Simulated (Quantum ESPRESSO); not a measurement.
Field gradients of Cd4Te3Se from PBE PAW (JTH datasets; density from pw.x of a modified build of Quantum ESPRESSO, gradients reconstructed from it by a script). The input of pw.x:

```
&CONTROL
  calculation = 'scf'
  prefix = 'x'
  pseudo_dir = './pseudo'
  outdir = './out'
  tprnfor = .true.
/
&SYSTEM
  ibrav = 0
  nat = 8
  ntyp = 3
  ecutwfc = 40
  ecutrho = 160
  occupations = 'fixed'
  nbnd = 40
/
&ELECTRONS
  conv_thr = 1e-11
/
ATOMIC_SPECIES
Cd 112.414 Cd.GGA_PBE-JTH.UPF
Se 78.971 Se.GGA_PBE-JTH.UPF
Te 127.600 Te.GGA_PBE-JTH.UPF
CELL_PARAMETERS angstrom
    6.514330400000     0.000000000000     0.000000000000
    0.000000000000     6.514330400000     0.000000000000
    0.000000000000     0.000000000000     6.514330400000
ATOMIC_POSITIONS crystal
Cd     0.008640708100     0.008640708100    -0.008640708100
Se     0.250000000000     0.250000000000     0.750000000000
Cd     0.008640708100     0.491359291900     0.508640708100
Te     0.250000000000     0.750000000000     0.250000000000
Cd     0.491359291900     0.008640708100     0.508640708100
Te     0.750000000000     0.250000000000     0.250000000000
Cd     0.491359291900     0.491359291900    -0.008640708100
Te     0.750000000000     0.750000000000     0.750000000000
K_POINTS automatic
4 4 4 0 0 0
```
The cell was made here from a computed Materials Project entry: one of 4 Te replaced by Se, cell and atoms relaxed (PBE without dispersion, pw.x of Quantum ESPRESSO, symmetry kept). The parent is CdTe in F-43m. The swapped cell is a model, not a known phase. Stability against distortions was not tested.

Vzz is the sum of three terms, each taken along its main axis: the smooth valence density, the ions (nucleus and frozen core) with the augmentation charges of all other spheres, and the all-electron minus smooth density in the atom's own sphere. The split hangs on the datasets.  Cores are frozen. Te had no test against all-electron runs. Spin–orbit coupling is left out, a limit on Te.

| site | smooth valence density | ions and other spheres | own sphere | Vzz (a.u.) |
|---|---|---|---|---|
| Te (atoms 4, 6, 8) | 0.016 | -0.021 | ___ | ___ |

Some entries are withheld; supply them.


- Te (atoms 4, 6, 8), own sphere: -0.583
- Te (atoms 4, 6, 8), Vzz (a.u.): -0.588
